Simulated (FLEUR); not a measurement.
# How the functional moves the magnetism of MnZn3, part 2 of 2

How far do the magnetic results of MnZn3 hang on the functional?

FLEUR MaX-R8.1; several functionals; all-electron FLAPW, Dirac cores, scalar-relativistic bands.

So far, largest spin moment in the muffin-tin sphere (μB): step 2 (rung 1 (LDA (VWN)), start ferro +, LDA LAPW, FLEUR) 2.96; step 3 (PBE LAPW) 3.15; step 4 (PBEsol LAPW) 3.12; step 5 (revPBE LAPW) 3.20; step 6 (Wu-Cohen LAPW) 3.11.

**7. Set 6 (PW91), start ferro +**

Level of this step: PW91; all-electron FLAPW, Dirac cores, scalar-relativistic bands (FLEUR).

Contents of inp.xml:

```
<?xml version="1.0" encoding="UTF-8" standalone="no"?>
<fleurInput fleurInputVersion="0.39">
   <comment>
      MnZn3
   </comment>
   <calculationSetup>
      <cutoffs Kmax="3.6" Gmax="10.8" GmaxXC="10.8" numbands="0"/>
      <scfLoop itmax="90" minDistance="0.00002" maxIterBroyd="15" imix="Anderson" alpha="0.1" precondParam="0.0" spinf="2.0" sdNocoIR="T"/>
      <coreElectrons ctail="T" frcor="F" kcrel="0" coretail_lmax="0"/>
      <xcFunctional name="pw91" relativisticCorrections="F"/>
      <magnetism jspins="2"/>
      <soc l_soc="F" theta="0.0" phi="0.0" spav="F"/>
      <expertModes spex="0" secvar="F"/>
      <geometryOptimization l_f="F" forcealpha="1.0" forcemix="BFGS" epsdisp="0.00001" epsforce="0.00001"/>
      <ldaU l_linMix="F" mixParam="0.05" spinf="1.0"/>
   </calculationSetup>
   <cell>
      <bzIntegration valenceElectrons="51.0" mode="hist" fermiSmearingEnergy="0.00110248">
         <kPointListSelection listName="default-1"/>
         <xi:include xmlns:xi="http://www.w3.org/2001/XInclude" href="kpts.xml"> </xi:include>
      </bzIntegration>
      <xi:include xmlns:xi="http://www.w3.org/2001/XInclude" href="sym.xml"> </xi:include>
      <bulkLattice scale="1.0">
         <bravaisMatrix>
            <row-1>    7.2943428409559994     0.0000000000000000     0.0000000000000000</row-1>
            <row-2>    0.0000000000000000     7.2943428409559994     0.0000000000000000</row-2>
            <row-3>    0.0000000000000000     0.0000000000000000     7.2943428409559994</row-3>
         </bravaisMatrix>
      </bulkLattice>
   </cell>
   <atomSpecies>
      <species name="Manganese 3.500" element="Mn" atomicNumber="25">
         <mtSphere radius="2.51" gridPoints="829" logIncrement="0.015"/>
         <atomicCutoffs lmax="10" lnonsphr="8"/>
         <electronConfig flipSpins="F">
            <coreConfig>(1s1/2) (2s1/2) (2p1/2) (2p3/2)</coreConfig>
            <valenceConfig>(3s1/2) (3p1/2) (3p3/2) (4s1/2) (3d3/2) (3d5/2)</valenceConfig>
            <stateOccupation state="(3d3/2)" spinUp="1.25" spinDown="0.75"/>
            <stateOccupation state="(3d5/2)" spinUp="3.0" spinDown="0.0"/>
         </electronConfig>
         <energyParameters s="4" p="4" d="3" f="4"/>
         <lo type="SCLO" l="0" n="3" eDeriv="0"/>
         <lo type="SCLO" l="1" n="3" eDeriv="0"/>
      </species>
      <species name="Zinc (Zn)" element="Zn" atomicNumber="30">
         <mtSphere radius="2.51" gridPoints="829" logIncrement="0.015"/>
         <atomicCutoffs lmax="10" lnonsphr="8"/>
         <electronConfig flipSpins="F">
            <coreConfig>(1s1/2) (2s1/2) (2p1/2) (2p3/2) (3s1/2) (3p1/2) (3p3/2)</coreConfig>
            <valenceConfig>(4s1/2) (3d3/2) (3d5/2)</valenceConfig>
         </electronConfig>
         <energyParameters s="4" p="4" d="3" f="4"/>
      </species>
   </atomSpecies>
   <atomGroups>
      <atomGroup species="Manganese 3.500">
         <relPos label="                   1">.0000000000 .0000000000 .0000000000</relPos>
         <force calculate="T" relaxXYZ="TTT"/>
      </atomGroup>
      <atomGroup species="Zinc (Zn)">
         <relPos label="                   2">.0000000000 1.000/2.000 1.000/2.000</relPos>
         <relPos label="                   3">1.000/2.000 .0000000000 1.000/2.000</relPos>
         <relPos label="                   4">1.000/2.000 1.000/2.000 .0000000000</relPos>
         <force calculate="T" relaxXYZ="TTT"/>
      </atomGroup>
   </atomGroups>
   <output dos="F" band="F" slice="F">
      <bandDOS minEnergy="-.5*Htr" maxEnergy="0.5*Htr" sigma="0.015" storeEVData="T"/>
      <plotting iplot="0" polar="F">
         <plot TwoD="T" vec1="  1.0  0.0  0.0" vec2="  0.0  1.0  0.0" vec3="  0.0  0.0  1.0" zero="  0.0  0.0  0.0" file="plot"/>
      </plotting>
      <moessbauerParams electricFieldGradient="F" isomerShift="F" coreHyperfine="F" valenceHyperfine="F"/>
   </output>
</fleurInput>
```

Contents of crystal.txt:

```
MnZn3
&input film=F cartesian=F /
3.86000000000  0.00000000000  0.00000000000
0.00000000000  3.86000000000  0.00000000000
0.00000000000  0.00000000000  3.86000000000
1.8897261246
1.0 1.0 1.0

4
25 0.00000000000  0.00000000000  0.00000000000 : 3.500
30 0.00000000000  0.50000000000  0.50000000000
30 0.50000000000  0.00000000000  0.50000000000
30 0.50000000000  0.50000000000  0.00000000000

&kpt div1=8 div2=8 div3=8 gamma=T /
```

Run with:

```
$ OMP_NUM_THREADS=1 inpgen -f crystal.txt > inpgen.log  # inp.xml is then edited as shown
$ OMP_NUM_THREADS=1 mpirun -n 2 fleur_MPI > fleur.log
```

Log:

```text
[banner, memory and clock lines left out]
Welcome to FLEUR        (www.flapw.de)
      MaX-Release 8.1          (www.max-centre.eu)

 ========== k-point set info ==========
 Selected k-point list: default-1
 k-point list type: mesh
 0 x 0 x 0
 Number of k points: 36

 [... set-up left out ...]
 Iteration:     1   Distance:      21.05149242 me/bohr^3
 Iteration:     2   Distance:       7.60373066 me/bohr^3
 Iteration:     3   Distance:       5.76599537 me/bohr^3
 Iteration:     4   Distance:       3.72302237 me/bohr^3
 Iteration:     5   Distance:       1.13249305 me/bohr^3
[...]
<sumOfEigenvalues value="    -3756.5155515168">
               <coreElectrons value="-3744.3405021149"/>
               <valenceElectrons value="-12.1750494019"/>
            </sumOfEigenvalues>
         [... left out ...]
            <freeEnergy value="-6548.6370292274"/>
            <extrapolationTo0K value="-6548.6369118986"/>
         </totalEnergy>
         <densityConvergence units="me/bohr^3">
            <chargeDensity spin="1" distance="0.0000031337"/>
            <chargeDensity spin="2" distance="0.0000041729"/>
            <overallChargeDensity distance="0.0000062488"/>
            <spinDensity distance="0.0000039266"/>
         </densityConvergence>
      </iteration>
```

Run time: 53 s. Hardware: 2 MPI ranks of Arm Neoverse V2, shared host; peak memory 0.17 GiB; 1.8 min of CPU time.

Read from the output:

```
free energy                                                       : -178197.4916 eV
program's band gap on this mesh (in a metal only a level spacing) : 0.007748 eV
magnetization                                                     : 2.821 μB
final state                                                       : ferromagnetic, with opposed induced moments
largest moment                                                    : 3.136 μB
```

The largest moment moves by +0.02 μB from set 5, at 1.0 times its CPU time.

**8. A faulty input**

A slip in the input shows what the program catches and what it lets pass.

Contents of inp.xml:

```
<?xml version="1.0" encoding="UTF-8" standalone="no"?>
<fleurInput fleurInputVersion="0.39">
   <comment>
      MnZn3
   </comment>
   <calculationSetup>
      <cutoffs Kmax="3.6" Gmax="10.8" GmaxXC="10.8" numbands="0"/>
      <scfLoop itmax="60" minDistance="0.00002" maxIterBroyd="15" imix="Anderson" alpha="0.1" precondParam="0.0" spinf="2.0" sdNocoIR="T"/>
      <coreElectrons ctail="T" frcor="F" kcrel="0" coretail_lmax="0"/>
      <xcFunctional name="pbe" relativisticCorrections="F"/>
      <magnetism jspins="2"/>
      <soc l_soc="F" theta="0.0" phi="0.0" spav="F"/>
      <expertModes spex="0" secvar="F"/>
      <geometryOptimization l_f="F" forcealpha="1.0" forcemix="BFGS" epsdisp="0.00001" epsforce="0.00001"/>
      <ldaU l_linMix="F" mixParam="0.05" spinf="1.0"/>
   </calculationSetup>
   <cell>
      <bzIntegration valenceElectrons="49.0" mode="hist" fermiSmearingEnergy="0.00110248">
         <kPointListSelection listName="default-1"/>
         <xi:include xmlns:xi="http://www.w3.org/2001/XInclude" href="kpts.xml"> </xi:include>
      </bzIntegration>
      <xi:include xmlns:xi="http://www.w3.org/2001/XInclude" href="sym.xml"> </xi:include>
      <bulkLattice scale="1.0">
         <bravaisMatrix>
            <row-1>    7.2943428409559994     0.0000000000000000     0.0000000000000000</row-1>
            <row-2>    0.0000000000000000     7.2943428409559994     0.0000000000000000</row-2>
            <row-3>    0.0000000000000000     0.0000000000000000     7.2943428409559994</row-3>
         </bravaisMatrix>
      </bulkLattice>
   </cell>
   <atomSpecies>
      <species name="Manganese 3.500" element="Mn" atomicNumber="25">
         <mtSphere radius="2.51" gridPoints="829" logIncrement="0.015"/>
         <atomicCutoffs lmax="10" lnonsphr="8"/>
         <electronConfig flipSpins="F">
            <coreConfig>(1s1/2) (2s1/2) (2p1/2) (2p3/2)</coreConfig>
            <valenceConfig>(3s1/2) (3p1/2) (3p3/2) (4s1/2) (3d3/2) (3d5/2)</valenceConfig>
            <stateOccupation state="(3d3/2)" spinUp="1.25" spinDown="0.75"/>
            <stateOccupation state="(3d5/2)" spinUp="3.0" spinDown="0.0"/>
         </electronConfig>
         <energyParameters s="4" p="4" d="3" f="4"/>
         <lo type="SCLO" l="0" n="3" eDeriv="0"/>
         <lo type="SCLO" l="1" n="3" eDeriv="0"/>
      </species>
      <species name="Zinc (Zn)" element="Zn" atomicNumber="30">
         <mtSphere radius="2.51" gridPoints="829" logIncrement="0.015"/>
         <atomicCutoffs lmax="10" lnonsphr="8"/>
         <electronConfig flipSpins="F">
            <coreConfig>(1s1/2) (2s1/2) (2p1/2) (2p3/2) (3s1/2) (3p1/2) (3p3/2)</coreConfig>
            <valenceConfig>(4s1/2) (3d3/2) (3d5/2)</valenceConfig>
         </electronConfig>
         <energyParameters s="4" p="4" d="3" f="4"/>
      </species>
   </atomSpecies>
   <atomGroups>
      <atomGroup species="Manganese 3.500">
         <relPos label="                   1">.0000000000 .0000000000 .0000000000</relPos>
         <force calculate="T" relaxXYZ="TTT"/>
      </atomGroup>
      <atomGroup species="Zinc (Zn)">
         <relPos label="                   2">.0000000000 1.000/2.000 1.000/2.000</relPos>
         <relPos label="                   3">1.000/2.000 .0000000000 1.000/2.000</relPos>
         <relPos label="                   4">1.000/2.000 1.000/2.000 .0000000000</relPos>
         <force calculate="T" relaxXYZ="TTT"/>
      </atomGroup>
   </atomGroups>
   <output dos="F" band="F" slice="F">
      <bandDOS minEnergy="-.5*Htr" maxEnergy="0.5*Htr" sigma="0.015" storeEVData="T"/>
      <plotting iplot="0" polar="F">
         <plot TwoD="T" vec1="  1.0  0.0  0.0" vec2="  0.0  1.0  0.0" vec3="  0.0  0.0  1.0" zero="  0.0  0.0  0.0" file="plot"/>
      </plotting>
      <moessbauerParams electricFieldGradient="F" isomerShift="F" coreHyperfine="F" valenceHyperfine="F"/>
   </output>
</fleurInput>
```

Contents of crystal.txt:

```
MnZn3
&input film=F cartesian=F /
3.86000000000  0.00000000000  0.00000000000
0.00000000000  3.86000000000  0.00000000000
0.00000000000  0.00000000000  3.86000000000
1.8897261246
1.0 1.0 1.0

4
25 0.00000000000  0.00000000000  0.00000000000 : 3.500
30 0.00000000000  0.50000000000  0.50000000000
30 0.50000000000  0.00000000000  0.50000000000
30 0.50000000000  0.50000000000  0.00000000000

&kpt div1=8 div2=8 div3=8 gamma=T /
```

Log:

```text
[banner, memory and clock lines left out]
Welcome to FLEUR        (www.flapw.de)
      MaX-Release 8.1          (www.max-centre.eu)

 ========== k-point set info ==========
 Selected k-point list: default-1
 k-point list type: mesh
 0 x 0 x 0
 Number of k points: 36

 ------------Calculation Setup---------------------------
 Number of PE/node        :            2
 Number of OMP-threads    :            1
 k-points in parallel     :            2
 pe's per k-point         :            1
 No of k-point loops      :           18
 Eigenvalue solver        :       lapack
 Number of basis functions:          344
 Approximate size of matrices (H+S) per k-point:         0.002 GB
************FLEUR-Warning*****************
Error message: Starting density not charge neutral
Error occurred in subroutine: stden.f90
Hint: Your electronic configuration might be broken
Error from PE:0/2
*****************************************
Warnings not ignored. To make the warning nonfatal create a file 'JUDFT_WARN_ONLY' in the working directory or start FLEUR with the -warn_only command line option.
Memory (rank 0): 0.031 GB (peak 0.029 GB)
```

Wall time 2.8 s (2 MPI ranks); peak memory 0.07 GiB.

The run ended with an error.

The program's message: “Starting density not charge neutral”

The fault in the input: two valence electrons too few.

valenceElectrons must match the valence configurations of all atoms.

**9. The sets together**

List, by row:

| set | functional | state from the first start | moment, first (μB) | CPU time (s), all starts |
| --- | --- | --- | --- | --- |
| 1 | LDA (VWN) | ferromagnetic | 2.961 | 102.7 |
| 2 | PBE | ferromagnetic | 3.147 | 98.68 |
| 3 | PBEsol | ferromagnetic | 3.123 | 106.9 |
| 4 | revPBE | ferromagnetic | 3.195 | 99.69 |
| 5 | Wu-Cohen GGA | ferromagnetic | 3.115 | 106.7 |
| 6 | PW91 | ferromagnetic | 3.136 | 106.7 |

**10. Outcome**

* range of the moment in the table, first start: 2.96 to 3.20 μB
* range of CPU time: 99 s to 1.8 min

For the first start the functionals give moments from 2.96 to 3.20 μB, so the choice is one of physics, not of convergence; all use the same cell, so differences in their own lattice constants don't enter. Only the parallel order fits this cell, so the list says nothing of other orders.

[Logs and program files are shortened in this print: banners, set-up blocks, solver, clock and traceback lines can be left out without a mark of their own.]

[Logs are printed without paths, hosts, clocks, repeated set-up lines and the standing remarks that a program may print on its own settings, such as how far it seeks lower states.]

[Hosts, paths, dates, database ids (printed as entryN), source tags and the programs' standing remarks are cut or masked in the printed files.]

[Where a cell is said to come from a database of computed structures, the database is the Materials Project.]
